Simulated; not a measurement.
# How a calculation on a (001) slab of Zr3Ta (parent structure as set up here; 8 atoms in the cell) responds to its settings

```xyz
8
Lattice="4.3701 0.0000 0.0000 0.0000 4.3701 0.0000 0.0000 0.0000 21.3006" Properties=species:S:1:pos:R:3 pbc="T T T"
Zr     2.1850     2.1850    14.3006
Zr     0.0000     2.1850     7.0000
Zr     2.1850     0.0000     7.0000
Zr     0.0000     0.0000     9.4335
Zr     2.1850     0.0000    11.8670
Zr     0.0000     2.1850    11.8670
Ta     0.0000     0.0000    14.3006
Ta     2.1850     2.1850     9.4335
```

Base run A: the program with PBE, self-consistent single point.

Its settings: kpoints.mp_grid.grid = 5 5 1; hamiltonian.xc = pbe; hamiltonian.pseudopotentials = {kind: paw} (the program's default PAW files); scf.occupations.method = fermi_dirac; scf.occupations.width = 0.1 eV.

The starting cell was generated: these elements placed on a structure prototype, without a prior relaxation; it need not be a known phase or ordering of this composition. The slab is cut from that crystal, and its faces are unrelaxed. Spin polarisation is off. The two faces of this cut differ, and no dipole correction was used. In the base run, forces exceed 1 eV/Å.

ΔF is the free energy per atom less that of run A. 

```json
[
 {"run": "A", "kpoints.mp_grid.grid, scf.occupations.width": "5 5 1, 0.1 eV", "ΔF (meV/atom)": "0.00", "largest force (eV/Å)": "1.874", "TS (meV/atom)": "55.7", "k-points": "6"},
 {"run": "B", "kpoints.mp_grid.grid, scf.occupations.width": "3 3 1, 0.03 eV", "ΔF (meV/atom)": "53.4", "largest force (eV/Å)": "2.092", "TS (meV/atom)": "7.4", "k-points": "3"},
 {"run": "C", "kpoints.mp_grid.grid, scf.occupations.width": "3 3 1, 0.1 eV", "ΔF (meV/atom)": "22.5", "largest force (eV/Å)": "2.028", "TS (meV/atom)": "65.6", "k-points": "3"},
 {"run": "D", "kpoints.mp_grid.grid, scf.occupations.width": "3 3 1, 0.3 eV", "ΔF (meV/atom)": "-215.2", "largest force (eV/Å)": "1.688", "TS (meV/atom)": "499.7", "k-points": "3"},
 {"run": "E", "kpoints.mp_grid.grid, scf.occupations.width": "4 4 1, 0.03 eV", "ΔF (meV/atom)": "25.3", "largest force (eV/Å)": "1.993", "TS (meV/atom)": "6.3", "k-points": "6"},
 {"run": "F", "kpoints.mp_grid.grid, scf.occupations.width": "4 4 1, 0.1 eV", "ΔF (meV/atom)": "-3.3", "largest force (eV/Å)": "1.914", "TS (meV/atom)": "58.7", "k-points": "6"},
 {"run": "G", "kpoints.mp_grid.grid, scf.occupations.width": "4 4 1, 0.3 eV", "ΔF (meV/atom)": "-221.7", "largest force (eV/Å)": "1.612", "TS (meV/atom)": "475.7", "k-points": "6"},
 {"run": "H", "kpoints.mp_grid.grid, scf.occupations.width": "5 5 1, 0.03 eV", "ΔF (meV/atom)": "24.5", "largest force (eV/Å)": "1.888", "TS (meV/atom)": "4.3", "k-points": "6"},
 {"run": "I", "kpoints.mp_grid.grid, scf.occupations.width": "5 5 1, 0.3 eV", "ΔF (meV/atom)": "-219.6", "largest force (eV/Å)": "1.615", "TS (meV/atom)": "480.1", "k-points": "6"},
 {"run": "J", "kpoints.mp_grid.grid, scf.occupations.width": "6 6 1, 0.03 eV", "ΔF (meV/atom)": "23.9", "largest force (eV/Å)": "1.882", "TS (meV/atom)": "4.7", "k-points": "10"},
 {"run": "K", "kpoints.mp_grid.grid, scf.occupations.width": "6 6 1, 0.1 eV", "ΔF (meV/atom)": "-0.81", "largest force (eV/Å)": "1.852", "TS (meV/atom)": "55.6", "k-points": "10"},
 {"run": "L", "kpoints.mp_grid.grid, scf.occupations.width": "6 6 1, 0.3 eV", "ΔF (meV/atom)": "-219.9", "largest force (eV/Å)": "1.607", "TS (meV/atom)": "479.3", "k-points": "10"}
]
```

Run C against A: The free energy rises by 22.5 meV/atom and the largest force goes from 1.874 to 2.028 eV/Å.

Run J against A: The free energy goes up by 23.9 meV/atom and the largest force hardly changes (1.874 to 1.882 eV/Å).

Keys are those of the program.
